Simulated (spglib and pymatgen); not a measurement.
## CsFeCl4 in Pnma

```cif
data_Cl16Cs4Fe4
_chemical_formula_sum 'Cs4 Fe4 Cl16'
_space_group_name_H-M_alt 'Pnma'
_space_group_IT_number 62
_space_group_name_Hall '-P 2ac 2n'
_cell_length_a 11.74458
_cell_length_b 7.13978
_cell_length_c 9.49628
_cell_angle_alpha 90.000
_cell_angle_beta 90.000
_cell_angle_gamma 90.000
loop_
_atom_site_label
_atom_site_type_symbol
_atom_site_symmetry_multiplicity
_atom_site_Wyckoff_symbol
_atom_site_fract_x
_atom_site_fract_y
_atom_site_fract_z
_atom_site_occupancy
Cs1 Cs 4 c 0.18071 0.25000 0.16459 1
Fe1 Fe 4 c 0.06938 0.25000 0.69504 1
Cl1 Cl 8 d 0.08451 0.00168 0.83144 1
Cl2 Cl 4 c 0.09701 0.75000 0.40856 1
Cl3 Cl 4 c 0.21274 0.25000 0.54742 1
```

**Question.** Decompose the zone-centre vibrations into irreducible representations and say which are IR or Raman active.

**Answer.** Point group mmm, 24 atoms in the primitive cell, 72 modes. Γ = 11Ag + 7B1g + 11B2g + 7B3g + 7Au + 11B1u + 7B2u + 11B3u. Acoustic: B1u + B2u + B3u. IR active: 10B1u + 6B2u + 10B3u. Raman active: 11Ag + 7B1g + 11B2g + 7B3g. Silent: 7Au. (Labels as in phonopy's character tables, standard setting.)

The structure is the DFT-relaxed one (GGA, GGA+U or r2SCAN) of Materials Project entry mp-27570. Worked out with spglib and pymatgen to 0.01 Å.
